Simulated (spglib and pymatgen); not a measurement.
**Sr(GaAu)2 in P4/nmm**

Space group P4/nmm, origin choice 1 (No. 129); a = b = 4.519 Å, c = 10.483 Å, α = β = γ = 90.00°

| atom | site | symmetry | x | y | z |
|---|---|---|---|---|---|
| Sr | 2c | 4mm | 0.5000 | 0.0000 | 0.2503 |
| Ga | 2c | 4mm | 0.0000 | 0.5000 | 0.1257 |
| Ga | 2b | -4m2 | 0.5000 | 0.5000 | 0.5000 |
| Au | 2c | 4mm | 0.0000 | 0.5000 | 0.3716 |
| Au | 2a | -4m2 | 0.0000 | 0.0000 | 0.0000 |

**Question.** What layers does a cut along (101) meet, and what is the surface unit cell?

**Answer.** Surface mesh 4.519 Å × 11.415 Å, angle 90.0°, area 51.59 Å². The stacking repeats (up to a lateral shift) every 4.150 Å. Layers (atoms within 0.1 Å grouped), per mesh:

```csv
layer,height (Å),atoms,gap to next (Å)
1,0.00,Au Ga,0.53
2,0.53,Ga Au,1.02
3,1.55,Au Ga,0.53
4,2.08,Au Ga,1.04
5,3.11,Sr2,1.04
```

Coordinates from mp-12780 of the Materials Project (computed, not measured). Worked out with spglib and pymatgen to 0.01 Å.
